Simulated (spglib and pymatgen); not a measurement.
# MnCdSe₄: a form to analyse

An unreduced description of a crystal follows.

```
MnCdSe4
1.0
    6.50686     0.00000     6.56467
   -6.67878     6.58204     6.56467
   -0.08596     0.00000     6.56467
Cd Mn Se
2 2 8
Direct
  0.90948   0.04433   0.32826
  0.40948   0.54433   0.82826
  0.90948   0.54433   0.82826
  0.40948   0.04433   0.32826
  0.19353   0.44741   0.54145
  0.38744   0.93052   0.85273
  0.70390   0.43052   0.75903
  0.62543   0.64125   0.11507
  0.43152   0.15814   0.80379
  0.11506   0.65814   0.89749
  0.88737   0.14125   0.65377
  0.93159   0.94741   0.00275
```

Task: Reduce this cell to its standard setting and name the space group.

Result: Monoclinic, point group 2/m, Pearson symbol mP12; the primitive cell holds 12 atoms. Sites, in one of the equivalent choices of origin:

Space group P2₁/c (No. 14); a = 6.5928 Å, b = 6.5820 Å, c = 6.5652 Å, α = 90.00°, β = 90.75°, γ = 90.00°

```tsv
atom	site	symmetry	x	y	z
Mn	2a	-1	0.0000	0.0000	0.0000
Cd	2d	-1	0.5000	0.0000	0.5000
Se	4e	1	0.0918	0.1138	0.3886
Se	4e	1	0.6190	0.0969	0.0997
```

Structure: Materials Project mp-1221690, relaxed with DFT. By spglib and pymatgen, symprec 0.01 Å.
